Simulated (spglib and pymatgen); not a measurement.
Space group Pbcm (No. 57); a = 13.3831 Å, b = 6.2189 Å, c = 6.3244 Å, α = 90.00°, β = 90.00°, γ = 90.00°

```tsv
atom	site	symmetry	x	y	z
La	4d	..m	0.3105	0.0041	0.2500
Cr	4c	2..	0.0904	0.7500	0.0000
Sb	4d	..m	0.0633	0.1063	0.2500
Sb	4d	..m	0.2169	0.0002	0.7500
Sb	4c	2..	0.5014	0.2500	0.0000
```

Question: List the spots of the zero-order Laue zone for the beam along [101].

Answer: one of each Friedel pair, out to 0.64 1/Å (kinematic intensities, thin crystal, no double diffraction; above 0.5 % of the strongest):

| hkl | g (1/Å) | d (Å) | I (%) |
|---|---|---|---|
| 1 1 -1 | 0.238 | 4.209 | 7.8 |
| 1 -1 -1 | 0.238 | 4.209 | 7.8 |
| 020 | 0.322 | 3.109 | 16 |
| 2 0 -2 | 0.350 | 2.859 | 100 |
| 1 2 -1 | 0.366 | 2.732 | 13 |
| 1 -2 -1 | 0.366 | 2.732 | 13 |
| 2 1 -2 | 0.385 | 2.598 | 14 |
| 2 -1 -2 | 0.385 | 2.598 | 14 |
| 2 2 -2 | 0.475 | 2.105 | 1.4 |
| 2 -2 -2 | 0.475 | 2.105 | 1.4 |
| 3 1 -3 | 0.549 | 1.822 | 9.7 |
| 3 -1 -3 | 0.549 | 1.822 | 9.7 |
| 3 2 -3 | 0.615 | 1.625 | 1.2 |
| 3 -2 -3 | 0.615 | 1.625 | 1.2 |
| 040 | 0.643 | 1.555 | 49 |

Coordinates from mp-19861 of the Materials Project (computed, not measured). Analysis: spglib and pymatgen, 0.01 Å.
